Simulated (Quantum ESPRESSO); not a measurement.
Field gradients of KRb2ScBr6 from the PAW reconstruction of the field gradient on a scalar-relativistic PBE ground state (a modified build of Quantum ESPRESSO, JTH datasets). The input of pw.x:

```
&CONTROL
  calculation = 'scf'
  prefix = 'x'
  pseudo_dir = './pseudo'
  outdir = './out'
  tprnfor = .true.
/
&SYSTEM
  ibrav = 0
  nat = 10
  ntyp = 4
  ecutwfc = 40
  ecutrho = 160
  occupations = 'fixed'
  nbnd = 44
/
&ELECTRONS
  conv_thr = 1e-11
/
ATOMIC_SPECIES
K 39.098 K.GGA_PBE-JTH.UPF
Rb 85.468 Rb.GGA_PBE-JTH.UPF
Sc 44.956 Sc.GGA_PBE-JTH.UPF
Br 79.904 Br.GGA_PBE-JTH.UPF
CELL_PARAMETERS angstrom
    0.000000000000     5.798195000000     5.798195000000
    5.798195000000     0.000000000000     5.798195000000
    5.798195000000     5.798195000000     0.000000000000
ATOMIC_POSITIONS crystal
K      0.500000000000     0.500000000000     0.500000000000
Rb     0.750000000000     0.750000000000     0.750000000000
Rb     0.250000000000     0.250000000000     0.250000000000
Sc     0.000000000000     0.000000000000     0.000000000000
Br     0.770640000000     0.229360000000     0.229360000000
Br     0.229360000000     0.770640000000     0.770640000000
Br     0.229360000000     0.770640000000     0.229360000000
Br     0.770640000000     0.229360000000     0.770640000000
Br     0.229360000000     0.229360000000     0.770640000000
Br     0.770640000000     0.770640000000     0.229360000000
K_POINTS automatic
4 4 4 0 0 0
```
The geometry is a computed Materials Project entry, not a measured one. It is KRb2ScBr6 in Fm-3m; whether this form has been observed was not checked. Stability against distortions was not tested. The run has no spin polarisation.

Vzz is the sum of three terms, each taken along its main axis: the smooth valence density, the ions (nucleus and frozen core) with the augmentation charges of all other spheres, and the all-electron minus smooth density in the atom's own sphere. The split hangs on the datasets.  Cores are frozen. Against all-electron runs on small test molecules, this scheme's |Vzz| missed by −5 % on Br.

```
site                          smooth valence density  ions and other spheres  own sphere  Vzz (a.u.)
----------------------------  ----------------------  ----------------------  ----------  ----------
Br (atoms 5, 6, 7, 8, 9, 10)                  -0.145                   0.174         [?]         [?]
```

**Question.** Fill in the missing entries.

**Answer.** 
- Br (atoms 5, 6, 7, 8, 9, 10), own sphere: 1.145
- Br (atoms 5, 6, 7, 8, 9, 10), Vzz (a.u.): 1.174
